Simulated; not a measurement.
# A ZnSe well between MgS barriers: predicting the first resolved resonance of electrons

Set-up. Plane waves with PAW datasets, PBE. Leads and well are ZnSe (zinc blende 001), and the two barriers 6 planes of MgS (zinc blende 001) each, on a net of side 4.059 Å with joins as laid. T(E) is solved on steps of 12.5 meV at the wavevector of the lead's conduction edge. E₁ is the first peak that stands 70 % over the least T within 0.2 eV on each side, counted from the lead's edge (half a step before its first open grid energy); L is the number of planes times their mean spacing in the bulk crystal.

Runs in hand:

| planes in the well | L (Å) | E₁ (eV) | height of the peak |
| --- | --- | --- | --- |
| 6 | 8.6 | 0.381 | 1.00 |
| 8 | 11.4 | 0.319 | 1.00 |
| 10 | 14.3 | 0.269 | 1.00 |
| 12 | 17.2 | 0.231 | 0.99 |
| 18 | 25.8 | 0.144 | 0.93 |
| 22 | 31.5 | 0.119 | 0.99 |
| 26 | 37.2 | 0.106 | 0.68 |

Task: A further well has 14 planes, L = 20.0 Å. Take E₁ = A / (L + δ)², the law of a box with a free offset δ in its width, fit A and δ, and predict E₁.

A: Take u = 1/√E₁: 1.620, 1.771, 1.928, 2.081, 2.635, 2.899 and 3.071 eV^−½. The means are L = 20.9 Å and u = 2.286; Σ(ΔL Δu) = 37.22 and Σ(ΔL)² = 700.8, so the slope is 0.0531 and reaches u = 0 at L = −22.2 Å, so δ = 22.2 Å. At L = 20.0 Å, u = 0.0531 × (20.0 + 22.2) = 2.241, and E₁ = 1/u² = 0.199 eV.

What the calculation gave: The run gave E₁ = 0.194 eV, so the prediction misses by +5 meV, about a grid step or less. With A = π²ħ²/2m = 37.6 eV Å² / m, the slope means m = 37.6 × 0.0531² = 0.11 mₑ along the normal. δ stands for the tails in finite walls, phase shifts and any departure from a parabola together.

Caveats: Semilocal functionals make gaps too small, often by an eV or more, which enters masses and offsets. Heights are maxima on the energy grid, and narrower levels, such as those of heavy bands, can be missed. No spin-orbit coupling. Series are chosen for lead steps under 40 meV (30 for wells), a barrier that blocks and a steady trend in the rows shown; the data set holds 516 series of this kind, and not all pass.

Measured cost of this study's runs, whether or not they are used above (PBE, cutoff 420 eV), all on 8 threads of Intel Xeon at 2.70GHz, shared host:

| run | formula | atoms | k-mesh | wall time |
| --- | --- | --- | --- | --- |
| cell relaxation | ZnSe | 4 | 6×6×4 | 5.4 s |
| SCF and bands | ZnSe | 4 | 6×6×4 | 4.7 s |
| cell relaxation | MgS | 4 | 6×6×4 | 4.5 s |
| SCF and bands | MgS | 4 | 6×6×4 | 3.7 s |
| SCF and transmission | Mg2Zn3Se3S2 | 30 | 6×6×1 | 64 s |
| SCF, transmission and DOS | Mg2Zn3Se3S2 | 30 | 6×6×1 | 76 s |
| SCF and transmission | Mg3Zn5Se5S3 | 32 | 6×6×1 | 72 s |
| SCF and transmission | Mg6Zn11Se11S6 | 34 | 6×6×1 | 1.7 min |
| SCF and transmission | MgZn2Se2S | 36 | 6×6×1 | 89 s |
| SCF and transmission | Mg6Zn13Se13S6 | 38 | 6×6×1 | 2.1 min |
| SCF and transmission | Mg2Zn5Se5S2 | 42 | 6×6×1 | 2.7 min |
| SCF and transmission | Mg6Zn17Se17S6 | 46 | 6×6×1 | 3.3 min |
| SCF and transmission | Mg6Zn19Se19S6 | 50 | 6×6×1 | 4.5 min |
